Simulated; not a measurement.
# Bethe-Salpeter calculation for BiPO4 (P2_1/m)

Aim: the lowest excitons of BiPO4 (P2_1/m), their binding, and the absorption edge.

Calculated with an electronic-structure code; G0W0 and the Bethe-Salpeter equation on r2SCAN, plane waves, PAW.

## Step 1: The starting structure

It takes space group P2_1/m (No. 11, monoclinic). The conventional cell has a = 4.709 Å, b = 7.073 Å, c = 4.871 Å, α = 90.00°, β = 96.24°, γ = 90.00°. Bi has 6 O at 2.18 to 2.51 Å nearest. P has 4 O at 1.53 to 1.55 Å nearest. O has 1 P at 1.55 Å and 1 Bi at 2.18 Å nearest. Nearest to O lie 1 P at 1.53 Å and 1 Bi at 2.37 Å. Nearest to O lie 1 P at 1.54 Å and 2 Bi at 2.36 to 2.51 Å. Farther neighbours and most contacts between anions are not listed.

Geometry: measured cell, ions relaxed with r2SCAN. The runs that relaxed it are not among those shown. Spin-orbit coupling is left out unless a step names it.

## Step 2: The shift of the conduction bands

G0W0 replaces the xc potential by the self-energy, built once from these orbitals. Only a window of levels is corrected, while the sums run over the empty bands that the input names. This step takes PAW set soft_1 files.

This step: G0W0 on r2SCAN, plane waves, PAW; PAW set soft_1.

File input.yaml:

```yaml
crystal:
  lattice:
    - [4.709, 0.0, 0.0]
    - [0.0, 7.073, 0.0]
    - [-0.5294454425, 0.0, 4.8421409029]
  atoms:
    - { symbol: Bi, position: [0.1649166619, 0.75, 0.1375081822] }
    - { symbol: Bi, position: [0.8350833381, 0.25, 0.8624918178] }
    - { symbol: P, position: [0.3079813141, 0.25, 0.3742077107] }
    - { symbol: P, position: [0.6920186859, 0.75, 0.6257922893] }
    - { symbol: O, position: [0.2369304934, 0.25, 0.6770108465] }
    - { symbol: O, position: [0.7630695066, 0.75, 0.3229891535] }
    - { symbol: O, position: [0.365178234, 0.75, 0.6061505741] }
    - { symbol: O, position: [0.634821766, 0.25, 0.3938494259] }
    - { symbol: O, position: [0.1753072584, 0.4203437256, 0.2096047843] }
    - { symbol: O, position: [0.8246927416, 0.9203437256, 0.7903952157] }
    - { symbol: O, position: [0.8246927416, 0.5796562744, 0.7903952157] }
    - { symbol: O, position: [0.1753072584, 0.0796562744, 0.2096047843] }
kpoints:
  mp_grid: { grid: [4, 2, 4] }
hamiltonian:
  xc: r2scan
  pseudopotentials: { kind: paw, paw: { folder: soft_1 } }
scf:
  occupations: { method: fixed }
gw:
  n_empty_bands: 884
  ecut_chi: 180.0
  qp_bands: [v4, c4]
  qp_kpoints: band_edges
  screening: { model: contour_deformation }
```

Command:

```bash
$ dft run input.yaml --threads 3 --pin off --max-ram 92160MiB --backend cuda --events-out ev --progress --plain --runs-dir out --devices 1 --max-vram 13GiB
```

Numbers of over 12 decimals in the logs are rounded to 6 here.

Output:

```text
GPUs: using 1 of 1 available (devices: 1).
Engine: dft, x86_64-unknown-linux-gnu
Pseudopotentials: kind: paw
Pseudopotential: Bi, paw, valence charge 15, recommended cutoff 500 eV (meta_gga), soft_1/Bi.paw
Pseudopotential: P, paw, valence charge 5, recommended cutoff 500 eV (meta_gga), soft_1/P.paw
Pseudopotential: O, paw, valence charge 6, recommended cutoff 500 eV (meta_gga), soft_1/O.paw
Functional definition: r2SCAN
  parameter k0 = 0.174
  parameter k1 = 0.065
  parameter a1 = 4.9479
  exchange = r2scan_x(k0 = k0, k1 = k1, a1 = a1)
  correlation = r2scan_c
device memory: the entry about to start is reckoned to put 3.1 GiB on a device that reports 53.4 GiB free (of which the cap on the GPU budget leaves the run 13.0 GiB)
GPU FFT provider: cuFFT
GPU libraries: cuBLAS 13.8.2, cuFFT 12.4.0, cuSOLVER 12.3.4
Crystal: 12 atoms, lattice volume = 161.276 Å³
Basis set: ecut = 500 eV, 4095 PW (Γ), exchange–correlation on 144×216×144 points (64 copies of the dense FFT grid, shifted against one another)
Bands: 56, of which v1, the nominal top of the filled ones, is band 44 counted from 1 (43 counted from 0)
Symmetry: 4 space group operations
Space group: P21/m (ITA 11), of the structure as read, at distance tolerance 5.4e-5 Å
k-points: 20 of 32
Non-local potential: Bi, projectors of the file, l = 0: 2, l = 1: 2, l = 2: 2, l = 3: 1
Non-local potential: P, projectors of the file, l = 0: 2, l = 1: 2, l = 2: 1
Non-local potential: O, projectors of the file, l = 0: 2, l = 1: 2, l = 2: 1
PAW form: soft (Blöchl's): semilocal exchange-correlation on the pseudo side does not see the compensation charge
[...]
gw.qp_kpoints: band_edges: 15 of 20 stored k-points solved, in 1 pass; an edge of the gap read off the rows below is read off those points alone
    valence top: of the k-points left out ik 4 came nearest to being solved in a further pass, in band 44 (counted from 1, as in the quasiparticle table): it holds the edge there only if its correction is more favourable than any solved in that band by at least 0.506 eV; those differ by 0.122 eV
    conduction bottom: of the k-points left out ik 6 came nearest to being solved in a further pass, in band 45 (counted from 1, as in the quasiparticle table): it holds the edge there only if its correction is more favourable than any solved in that band by at least 0.546 eV; those differ by 0.169 eV
    ik  band        ε_KS         Σx   Σc(E_QP)       V_xc       Z   E_QP_lin       E_QP  E_QP is
     2    41      5.5731   -26.4100     4.5197   -21.0152  0.7701     4.6882     4.6980  root
     2    42      5.7129   -26.7011     4.4823   -21.3821  0.7718     4.8677     4.8762  root
     2    43      5.8545   -25.0149     3.0293   -21.2446  0.7877     5.1081     5.1136  root
     2    44      5.9699   -24.8740     3.0526   -21.0663  0.7874     5.2090     5.2148  root
     2    45     10.7409    -9.8417    -3.6219   -14.0494  0.8415    11.3292    11.3268  root
     2    46     11.5256   -10.3864    -3.7187   -14.7899  0.8337    12.2140    12.2103  root
     2    47     12.2233   -10.6954    -3.7482   -15.1739  0.8288    12.9580    12.9535  root
     2    48     12.4785   -10.5919    -3.9790   -15.3733  0.8244    13.2869    13.2809  root
[...]
19    45     11.7381   -10.7503    -3.6932   -15.1724  0.8310    12.4713    12.4670  root
    19    46     11.7381   -10.7503    -3.6932   -15.1724  0.8310    12.4713    12.4670  root
    19    47     12.1166   -11.2791    -3.8121   -15.8897  0.8260    12.9208    12.9152  root
    19    48     12.1166   -11.2791    -3.8121   -15.8897  0.8260    12.9208    12.9152  root
[key lines of the parts left out:]
SCF converged after 9 iterations
Free energy (F): -30897.932226 eV
Fermi energy:    6.237517 eV
```

Elapsed: 2 min, on 1 × NVIDIA H100 80GB HBM3 (shared by 6 runs) with 3 threads of AMD EPYC 7R13 (Zen 3), shared host; peak memory 4.6 GiB; 3.5 min of CPU time.

This step gave:

```
bands summed                                 : 928
RPA ε∞ on this mesh (eigenvalues)            : 3.358, 3.647, 3.770
plane waves in the screening matrix          : 883
q-points in the mesh                         : 32
G0W0 gap on the mesh                         : 5.824 eV
k of the valence top                         : 0, -0.5, -0.5
k of the conduction bottom                   : 0, 0, -0.5
starting gap on the mesh                     : 4.503 eV
Z at the valence top                         : 0.7908
Z at the conduction bottom                   : 0.8415
least direct G0W0 gap on the computed points : 6.112 eV
```

The gap on the mesh goes from 4.50 eV to 5.82 eV, a correction of +1.32 eV. Between the two edge states, bare exchange in place of the xc potential would open the gap by 7.87 eV, and correlation takes back 6.55 eV.

The least gap on the mesh changes by +1.320 eV and the levels at the start's least direct gap part by 1.341 eV; the latter is taken as a rigid shift (scissors) of the empty bands in the next step.

## Step 3: The Bethe-Salpeter equation

Light makes an electron and a hole together. The Bethe-Salpeter equation adds their screened attraction and their exchange, in a window of bands around the gap. The screening is rebuilt for this mesh, statically, with 262 empty bands and 150 eV, which need not match the G0W0 run that gave the shift.

This step: Bethe-Salpeter equation with static RPA screening on r2SCAN, plane waves, PAW; PAW set soft_1.

input.yaml: that of step 2 with these lines changed.

```diff
@@ -19,3 +19,3 @@
 kpoints:
-  mp_grid: { grid: [4, 2, 4] }
+  mp_grid: { grid: [4, 4, 4] }
 hamiltonian:
@@ -26,6 +26,14 @@
 gw:
-  n_empty_bands: 884
-  ecut_chi: 180.0
-  qp_bands: [v4, c4]
-  qp_kpoints: band_edges
-  screening: { model: contour_deformation }
+  n_empty_bands: 262
+  ecut_chi: 150
+  qp_bands: [v1, c1]
+  qp_kpoints: []
+  bse:
+    transition_bands: [v20, c7]
+    qp_source: scissors
+    spin: both
+    broadening: 0.15
+    e_max: 12
+    de: 0.1
+    n_excitons: 12
+    scissors: 1.341
```

Output:

```text
GPUs: using 1 of 1 available (devices: 1).
[...]
GPU FFT provider: cuFFT
GPU libraries: cuBLAS 13.8.2, cuFFT 12.4.0, cuSOLVER 12.3.4
Crystal: 12 atoms, lattice volume = 161.276 Å³
Basis set: ecut = 500 eV, 4095 PW (Γ), exchange–correlation on 144×216×144 points (64 copies of the dense FFT grid, shifted against one another)
Bands: 56, of which v1, the nominal top of the filled ones, is band 44 counted from 1 (43 counted from 0)
[... 1 set-up line left out ...]
[...]
k-points: 30 of 64
[...]
GPU buffer pool allocated for 69984 grid points (all kernels)
[...]
SCF iter   1: F=—  HF=-30899.399764 eV  |F-HF|=—  |Δ(HF+E_count)|=         —  Δρ=9.25e-2  dr2=1.23e1  dr2_τ=1.79e0  ethr=3.10e-3  ⟨swp⟩=5.0  Hψ=6711  notcnv=0  defer=229
[...]
SCF iter   9: F=-30897.955294 eV  HF=-30897.955294 eV  |F-HF|=1.87e-8  |Δ(HF+E_count)|=   3.81e-7  Δρ=5.68e-6  dr2=4.11e-8  dr2_τ=3.96e-9  ethr=1.14e-10  ⟨swp⟩=15.1  Hψ=8645  notcnv=0
SCF 1 converged in 9 iterations: F = -30897.955294 eV  dr2 = 4.11e-8
[...]
NSCF: frozen V_eff on 30 k-points
[...]
G₀W₀ screening: q 1/30
[... further progress lines ...]
BSE kernel: spin channel 1/2
BSE solve: spin channel 1/2
BSE kernel: spin channel 2/2
BSE solve: spin channel 2/2
[...]
SCF converged after 9 iterations
Free energy (F): -30897.955294 eV
[...]
Internal energy: -30897.955294 eV  (E = F + TS)
E sigma→0 (E₀):  -30897.955294 eV
Fermi energy:    6.235629 eV
[...]
--- Band table (eV; the first three rows and the last of 30) ---
  k-point 0: bands = [... 40 lower, 5.0536, 5.0626, 5.1677, 5.5030, 11.7995, 12.2598, 12.8821, 13.0885, ... 8 higher]
  k-point 1: bands = [... 40 lower, 5.2643, 5.3074, 5.3695, 5.5058, 11.6036, 12.0437, 12.4965, 12.5501, ... 8 higher]
  k-point 2: bands = [... 40 lower, 5.5697, 5.7104, 5.8540, 5.9687, 10.7414, 11.5264, 12.2218, 12.4794, ... 8 higher]
  k-point 29: bands = [... 40 lower, 5.7407, 5.7407, 5.7844, 5.7844, 11.7373, 11.7373, 12.1166, 12.1166, ... 8 higher]
--- G₀W₀: static screening alone, 64 q-points, 262 empty bands' worth ---
[...]
no quasiparticle row is asked (gw.qp_kpoints: []): no self-energy is formed
--- BSE, the full Hamiltonian: transition bands 25..51 (1-based), QP source scissors Δ = 1.3410 eV, η = 0.1500 eV ---
  direct gap over the transition bands E_g = 6.1137 eV
  independent-particle ε₂ (isotropic): the first peak in photon energy that reaches 0.5 of the largest value on the photon grid stands at 7.4000 eV
  singlet: D = 9280 transitions (at most N_k N_v N_c = 64·20·8), matrices of 344.51 MB by symmetry, their asymmetry as assembled 8.68e-10
    solver: dense (9280 poles)
    ε₂ (isotropic): the first peak in photon energy that reaches 0.5 of the largest value on the photon grid stands at 5.6000 eV
    lowest excitons Ω (binding E_g − Ω): Ω1 = 5.4133 eV (0.7004 eV) Ω2 = 5.4919 eV (0.6218 eV) Ω3 = 5.5905 eV (0.5232 eV)
  triplet (exchange-off; dark — its exciton energies are the physical product): D = 9280 transitions (at most N_k N_v N_c = 64·20·8), matrices of 344.51 MB by symmetry, their asymmetry as assembled 8.68e-10
    solver: dense (9280 poles)
[...]
```

Wall time 100 s (1 × NVIDIA H100 80GB HBM3 (shared by 6 runs) with 3 threads); peak memory 3.5 GiB.

This step gave:

| Property | Result |
| --- | --- |
| RPA ε∞ on this mesh (eigenvalues) | 3.360, 3.469, 3.768 |
| lowest singlet exciton | 5.413 eV |
| binding of the lowest state below the direct gap | 0.7004 eV |
| first strong exciton (over a fiftieth of the strongest listed) | 5.492 eV |
| direct gap of the transition levels | 6.114 eV |
| transitions in the window | 9280 |
| lowest triplet exciton | 5.231 eV |
| triplet binding | 0.8829 eV |

The binding is 1.3 times the screened Coulomb term of one mesh cell (0.53 eV), so it is not shown settled.

The lowest singlet stands at 5.413 eV, 0.700 eV under the least direct gap on its mesh.

Singlet. Exciton lines, with heights relative to the strongest:

| position (eV) | label | weight, relative |
| --- | --- | --- |
| 5.413 | binding 0.700 eV | 0.0 |
| 5.492 | binding 0.622 eV | 100 |
| 5.590 | binding 0.523 eV | 0.0 |
| 5.599 | binding 0.514 eV | 20 |
| 5.641 | binding 0.472 eV | 51 |
| 5.653 | binding 0.461 eV | 0.0 |
| 5.691 | binding 0.423 eV | 0.0 |
| 5.698 | binding 0.416 eV | 0.0 |
| 5.743 | binding 0.370 eV | 0.0 |
| 5.768 | binding 0.346 eV | 0.0 |
| 5.832 | binding 0.282 eV | 8.7 |
| 5.836 | binding 0.278 eV | 25 |

Labels count from the least direct gap. A state built on deeper or higher bands can be bound though it lies near or above that gap.

The ε₂ has structure finer than the step of the table below, so its rows give means over 0.5 eV, whole bins alone (the curve runs from 0 to 12 eV). Peaks (eV: height): BSE xx 5.60: 4.95, 6.70: 6.77; BSE yy 6.10: 12.1; BSE zz 5.50: 9.09; no interaction, no local fields xx 9.00: 5.86; no interaction, no local fields yy 8.10: 5.49.

Lorentzian half-width 0.15 eV; transition window only. Limits: finite bands, cutoff and mesh; no spin-orbit coupling; exciton not shown settled in the k mesh. Table of ε₂ by photon energy; means over each step:

| photon energy (eV) | BSE xx | BSE yy | BSE zz | no interaction, no local fields xx | no interaction, no local fields yy | no interaction, no local fields zz |
| --- | --- | --- | --- | --- | --- | --- |
| 0.5 | 0.00541 | 0.00577 | 0.00631 | 0.00309 | 0.00301 | 0.00356 |
| 1.0 | 0.0112 | 0.0120 | 0.0131 | 0.00632 | 0.00616 | 0.00730 |
| 1.5 | 0.0179 | 0.0191 | 0.0210 | 0.00986 | 0.00961 | 0.0114 |
| 2.0 | 0.0260 | 0.0280 | 0.0310 | 0.0139 | 0.0135 | 0.0162 |
| 2.5 | 0.0367 | 0.0396 | 0.0445 | 0.0188 | 0.0183 | 0.0220 |
| 3.0 | 0.0519 | 0.0563 | 0.0644 | 0.0248 | 0.0241 | 0.0295 |
| 3.5 | 0.0754 | 0.0823 | 0.0972 | 0.0328 | 0.0319 | 0.0396 |
| 4.0 | 0.117 | 0.128 | 0.160 | 0.0438 | 0.0425 | 0.0544 |
| 4.5 | 0.207 | 0.224 | 0.322 | 0.0604 | 0.0584 | 0.0782 |
| 5.0 | 0.538 | 0.527 | 1.19 | 0.0882 | 0.0842 | 0.123 |
| 5.5 | 3.16 | 2.65 | 5.99 | 0.145 | 0.134 | 0.245 |
| 6.0 | 3.72 | 8.70 | 4.32 | 0.381 | 0.287 | 1.17 |
| 6.5 | 5.84 | 5.21 | 4.45 | 1.17 | 0.874 | 2.12 |
| 7.0 | 5.92 | 3.45 | 4.44 | 2.86 | 3.03 | 4.02 |
| 7.5 | 4.63 | 3.38 | 3.97 | 3.63 | 4.91 | 3.48 |
| 8.0 | 3.69 | 2.99 | 3.30 | 5.01 | 5.22 | 4.17 |
| 8.5 | 2.70 | 2.43 | 2.83 | 5.49 | 4.74 | 5.35 |
| 9.0 | 1.83 | 1.51 | 2.36 | 5.61 | 3.84 | 5.41 |
| 9.5 | 1.17 | 0.971 | 1.58 | 4.32 | 3.38 | 3.86 |
| 10.0 | 0.808 | 1.21 | 1.12 | 3.15 | 2.37 | 3.31 |
| 10.5 | 0.761 | 1.82 | 0.979 | 2.00 | 1.53 | 2.41 |
| 11.0 | 0.790 | 1.64 | 0.914 | 1.06 | 1.29 | 1.44 |
| 11.5 | 0.647 | 0.860 | 0.850 | 1.11 | 1.46 | 1.31 |

## Step 4: What came out

```
direct gap of the transition levels                            : 6.114 eV
lowest singlet exciton                                         : 5.413 eV (not shown settled in the k mesh)
binding of the lowest state below the direct gap               : 0.700 eV (not shown settled in the k mesh)
first strong exciton (over a fiftieth of the strongest listed) : 5.492 eV (not shown settled in the k mesh)
lowest triplet exciton                                         : 5.231 eV (not shown settled in the k mesh)
BSE settings                                                   : 4×4×4 mesh, bands v20 to c7, scissors 1.341 eV, screening to 150 eV, broadening 0.15 eV
known limits                                                   : not at the basis limit; no spin-orbit coupling; coarse k mesh
```

The lowest singlet lies at 5.413 eV, 0.700 eV below the direct gap of 6.114 eV; it is dark (under 2 % of the strongest listed), and the first strong state is at 5.492 eV. The lowest triplet lies 183 meV below the lowest singlet, which need not be its partner. Averaged over the axes and within the window, the tallest peak of ε₂ lies at 8.5 eV without the electron-hole interaction and at 6.1 eV with it (not always the same feature), and its height goes from 5.3 to 6.8; the share of the area under ε₂ that lies below the direct gap goes from 2 % (broadening alone) to 25 %. One cell of this mesh carries a screened Coulomb term of about 0.53 eV (Madelung constant of a cube times e² over ε∞ and the supercell's size, a rough estimate for this lattice), and the binding is 1.3 times that, so this mesh alone does not show it settled. A rigid shift treats all transitions alike. In the G0W0 table the openings from the upper filled bands to the empty bands at the same k run from +1.33 to +1.74 eV (median +1.57), where the shift is +1.34 eV, so peaks stand off by such differences. Screening is static and electronic alone, with no phonons, and the spectrum holds only transitions inside the band window. The 4×2×4 mesh is coarse for this cell (its supercell is 14 Å along the shortest edge). The RPA ε∞ on it, from the r2SCAN start, is 3.36, 3.65 and 3.77; such meshes misread the long-range screening, most where the gap is narrow. Where an edge is built on 6p states of lead, bismuth or thallium, scalar-relativistic gaps usually stand too wide, by a few tenths to over one eV. The many-body steps are scalar-relativistic: spin-orbit coupling is not in them.

[Paths, hosts, dates, memory and timing lines, banners, echoed tables and standing remarks are left out of the program output.]

[Logs are printed without paths, hosts, clocks, repeated set-up lines and the standing remarks that a program may print on its own settings, such as how far it seeks lower states.]

[Runs of the session that timed out or met a known fault of the program may be left out.]

[Cells called generated may have been cut or substituted from an entry of the Crystallography Open Database or the Materials Project.]

[Hosts, paths, dates, database ids (printed as entryN), source tags and the programs' standing remarks are cut or masked in the printed files.]
